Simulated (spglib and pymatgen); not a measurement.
# Rb$_{5}$Re$_{3}$S$_{7}$: a form to analyse

An unreduced description of a crystal follows.

```yaml
crystal:
  lattice:
    - [-7.99244, 16.41282, -18.31438]
    - [-0.38091, -10.95060, 14.67077]
    - [-6.85865, 15.10033, -7.81720]
  atoms:
    - { symbol: Rb, position: [0.52802, 0.71517, 0.06983] }
    - { symbol: Rb, position: [0.98992, 0.15577, 0.61463] }
    - { symbol: Rb, position: [0.69522, 0.27497, 0.47313] }
    - { symbol: Rb, position: [0.42222, 0.15277, 0.03993] }
    - { symbol: Rb, position: [0.58002, 0.16857, 0.03393] }
    - { symbol: Rb, position: [0.14072, 0.71897, 0.44903] }
    - { symbol: Rb, position: [0.52262, 0.25507, 0.50053] }
    - { symbol: Rb, position: [0.12292, 0.29077, 0.04823] }
    - { symbol: Rb, position: [0.12072, 0.68697, 0.93593] }
    - { symbol: Rb, position: [0.71152, 0.72307, 0.01533] }
    - { symbol: Re, position: [0.50892, 0.72227, 0.71443] }
    - { symbol: Re, position: [0.50862, 0.47717, 0.47103] }
    - { symbol: Re, position: [0.74652, 0.96307, 0.47263] }
    - { symbol: Re, position: [0.25692, 0.47347, 0.71913] }
    - { symbol: Re, position: [0.99682, 0.96587, 0.22543] }
    - { symbol: Re, position: [0.74312, 0.71577, 0.23083] }
    - { symbol: S, position: [0.28092, 0.26187, 0.47853] }
    - { symbol: S, position: [0.51062, 0.71637, 0.47053] }
    - { symbol: S, position: [0.46922, 0.27427, 0.90903] }
    - { symbol: S, position: [0.35602, 0.72717, 0.02953] }
    - { symbol: S, position: [0.97162, 0.17557, 0.46683] }
    - { symbol: S, position: [0.74822, 0.72507, 0.46923] }
    - { symbol: S, position: [0.19092, 0.17137, 0.01933] }
    - { symbol: S, position: [0.96572, 0.72137, 0.02013] }
    - { symbol: S, position: [0.78502, 0.16817, 0.03813] }
    - { symbol: S, position: [0.88332, 0.26597, 0.48553] }
    - { symbol: S, position: [0.28632, 0.71907, 0.92553] }
    - { symbol: S, position: [0.87992, 0.70187, 0.92733] }
    - { symbol: S, position: [0.06352, 0.26647, 0.92283] }
    - { symbol: S, position: [0.37692, 0.17757, 0.45633] }
```

Q: Determine the space group and list the independent atoms.

A: Triclinic, point group 1, Pearson symbol aP30; the primitive cell holds 30 atoms. Sites, in one of the equivalent choices of origin:

Space group P1 (No. 1); a = 10.6116 Å, b = 10.6395 Å, c = 10.6407 Å, α = 60.99°, β = 60.75°, γ = 61.00°

```json
[
 {"atom": "Rb", "site": "1a", "symmetry": "1", "x": "0.9937", "y": "0.0126", "z": "0.9902"},
 {"atom": "Rb", "site": "1a", "symmetry": "1", "x": "0.0033", "y": "0.4230", "z": "0.5716"},
 {"atom": "Rb", "site": "1a", "symmetry": "1", "x": "0.0056", "y": "0.4037", "z": "0.9983"},
 {"atom": "Rb", "site": "1a", "symmetry": "1", "x": "0.1267", "y": "0.5793", "z": "0.1273"},
 {"atom": "Rb", "site": "1a", "symmetry": "1", "x": "0.0163", "y": "0.0111", "z": "0.5688"},
 {"atom": "Rb", "site": "1a", "symmetry": "1", "x": "0.5717", "y": "0.4250", "z": "0.0050"},
 {"atom": "Rb", "site": "1a", "symmetry": "1", "x": "0.4926", "y": "0.0246", "z": "0.4571"},
 {"atom": "Rb", "site": "1a", "symmetry": "1", "x": "0.5683", "y": "0.0023", "z": "0.0144"},
 {"atom": "Rb", "site": "1a", "symmetry": "1", "x": "0.4323", "y": "0.8603", "z": "0.8626"},
 {"atom": "Rb", "site": "1a", "symmetry": "1", "x": "0.8910", "y": "0.8584", "z": "0.4236"},
 {"atom": "Re", "site": "1a", "symmetry": "1", "x": "0.3811", "y": "0.6182", "z": "0.3744"},
 {"atom": "Re", "site": "1a", "symmetry": "1", "x": "0.3793", "y": "0.6218", "z": "0.6227"},
 {"atom": "Re", "site": "1a", "symmetry": "1", "x": "0.6254", "y": "0.6223", "z": "0.3801"},
 {"atom": "Re", "site": "1a", "symmetry": "1", "x": "0.3790", "y": "0.3743", "z": "0.6196"},
 {"atom": "Re", "site": "1a", "symmetry": "1", "x": "0.6255", "y": "0.3743", "z": "0.3765"},
 {"atom": "Re", "site": "1a", "symmetry": "1", "x": "0.6240", "y": "0.3775", "z": "0.6238"},
 {"atom": "S", "site": "1a", "symmetry": "1", "x": "0.2283", "y": "0.7689", "z": "0.2077"},
 {"atom": "S", "site": "1a", "symmetry": "1", "x": "0.2269", "y": "0.7858", "z": "0.7787"},
 {"atom": "S", "site": "1a", "symmetry": "1", "x": "0.1618", "y": "0.6104", "z": "0.6107"},
 {"atom": "S", "site": "1a", "symmetry": "1", "x": "0.3874", "y": "0.8352", "z": "0.3863"},
 {"atom": "S", "site": "1a", "symmetry": "1", "x": "0.6205", "y": "0.6099", "z": "0.1599"},
 {"atom": "S", "site": "1a", "symmetry": "1", "x": "0.7786", "y": "0.7902", "z": "0.2337"},
 {"atom": "S", "site": "1a", "symmetry": "1", "x": "0.3877", "y": "0.3851", "z": "0.3816"},
 {"atom": "S", "site": "1a", "symmetry": "1", "x": "0.6153", "y": "0.6140", "z": "0.6179"},
 {"atom": "S", "site": "1a", "symmetry": "1", "x": "0.2258", "y": "0.2082", "z": "0.7693"},
 {"atom": "S", "site": "1a", "symmetry": "1", "x": "0.3858", "y": "0.3869", "z": "0.8389"},
 {"atom": "S", "site": "1a", "symmetry": "1", "x": "0.6157", "y": "0.1581", "z": "0.6123"},
 {"atom": "S", "site": "1a", "symmetry": "1", "x": "0.8428", "y": "0.3879", "z": "0.3868"},
 {"atom": "S", "site": "1a", "symmetry": "1", "x": "0.7779", "y": "0.2077", "z": "0.2236"},
 {"atom": "S", "site": "1a", "symmetry": "1", "x": "0.7813", "y": "0.2197", "z": "0.7860"}
]
```

The structure is the DFT-relaxed one (GGA, GGA+U or r2SCAN) of Materials Project entry mp-676329. Worked out with spglib and pymatgen to 0.01 Å.
